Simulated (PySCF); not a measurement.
Computed shifts of a molecule C2H3BO3, KT2/pcSseg-1 run with PySCF, GIAO, gas phase, equivalent atoms averaged, in ppm (number of nuclei): ¹³C: 219.8 (1), 88.5 (1). ¹H: 4.88 (2), 4.12 (1). References: ¹⁷O against H2O (σ = 330.4 ppm); ¹³C against TMS (σ = 185.1 ppm); ¹¹B against BF3 (σ = 89.8 ppm); ¹H against TMS (σ = 31.47 ppm), references at their B3LYP-D3(BJ)/def2-TZVP geometries, non-relativistic. The structure is a stationary point at TPSSh-D3(BJ)/def2-SVP. The values are those of a single conformer.

Pick the molecule that these values belong to.
A. OB1OC=CO1
B. O=C1COB1O
C. O=CB1OCO1
D. CB1OC(=O)O1

B, O=C1COB1O
